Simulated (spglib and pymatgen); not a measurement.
**ScSiNi in Pnma**

Space group Pnma (No. 62); a = 6.422 Å, b = 3.993 Å, c = 6.907 Å, α = β = γ = 90.00°

```tsv
atom	site	symmetry	x	y	z
Sc	4c	.m.	0.0074	0.7500	0.2026
Si	4c	.m.	0.3013	0.2500	0.0940
Ni	4c	.m.	0.1822	0.2500	0.4221
```

**Question.** Describe the stacking of atomic layers parallel to (010) and the surface mesh of an ideal cut.

**Answer.** Surface mesh 6.422 Å × 6.907 Å, angle 90.0°, area 44.36 Å². The stacking repeats (up to a lateral shift) every 3.993 Å. Layers (atoms within 0.1 Å grouped), per mesh:

```csv
layer,height (Å),atoms,gap to next (Å)
1,0.00,Ni2 Sc2 Si2,2.00
2,2.00,Ni2 Sc2 Si2,2.00
```

Coordinates from mp-22426 of the Materials Project (computed, not measured). Analysis: spglib and pymatgen, 0.01 Å.
